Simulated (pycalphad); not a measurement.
An equivalent pycalphad script:

```python
from pycalphad import Database, equilibrium, calculate, variables as v
import numpy as np
db = Database('COST507.tdb')
comps = ['AL', 'LI', 'CU', 'VA']
phases = ['AL2LI3', 'AL4LI9', 'ALCULI_R', 'ALCULI_T1', 'ALCULI_T2', 'ALCULI_TB', 'ALCU_DELTA', 'ALCU_EPSILON', 'ALCU_ETA', 'ALCU_PRIME', 'ALCU_THETA', 'ALCU_ZETA', 'ALLI', 'BCC_A2', 'FCC_A1', 'GAMMA_D83', 'GAMMA_H', 'LIQUID']
eq = equilibrium(db, comps, phases, {v.X('LI'): 0.236, v.X('CU'): 0.043, v.T: np.arange(1900, 499, -25), v.P: 101325, v.N: 1}, output=['HM', 'SM'])
```

Computed with pycalphad from the COST 507 light-alloy database (1999), at 1 atm. No gas phase is included, though pure Li would boil below 1627 °C. These are 1990s assessments: newer ones move some temperatures and phases. Phase fractions are per mole of atoms.

Results at three of the temperatures:

```
T = 1900.00 K, P = 101325 Pa, N = 1 mol of atoms
G = -133093 J/mol, H = 50015 J/mol, S = 96.37 J/(mol K)  (SER reference)
chemical potentials (J/mol): Al -124397, Li -144316, Cu -217314
phase             fraction      x(Al)      x(Li)      x(Cu)
LIQUID              1.0000     0.7210     0.2360     0.0430
```

```
T = 600.00 K, P = 101325 Pa, N = 1 mol of atoms
G = -30481 J/mol, H = -3864 J/mol, S = 44.36 J/(mol K)  (SER reference)
chemical potentials (J/mol): Al -20289, Li -52485, Cu -80609
phase             fraction      x(Al)      x(Li)      x(Cu)
FCC_A1              0.4205     0.9458     0.0540   0.000149
ALCULI_T2           0.3903     0.5700     0.3200     0.1100
ALLI                0.1892     0.5328     0.4672       none
```

```
T = 500.00 K, P = 101325 Pa, N = 1 mol of atoms
G = -26314 J/mol, H = -6885 J/mol, S = 38.86 J/(mol K)  (SER reference)
chemical potentials (J/mol): Al -15702, Li -49535, Cu -76810
phase             fraction      x(Al)      x(Li)      x(Cu)
FCC_A1              0.3969     0.9721     0.0279      2e-05
ALCULI_T2           0.3908     0.5700     0.3200     0.1100
ALLI                0.2123     0.5295     0.4705       none
```

Changes of the phase set, refined by bisection:

| T (°C) | phases above | phases below |
|---|---|---|
| 579.3 | LIQUID | ALLI + LIQUID |
| 566.8 | ALLI + LIQUID | ALLI + FCC_A1 + LIQUID |
| 565.9 | ALLI + FCC_A1 + LIQUID | ALCULI_T2 + ALLI + FCC_A1 |

Database names, with the compositions (at.%) that they take in these runs: ALLI: Al 53 Li 46; ALCULI_T2: Al 57 Li 32 Cu 11. FCC_A1 is fcc. An entry "none" or "no" means that the model of the phase leaves that element out.
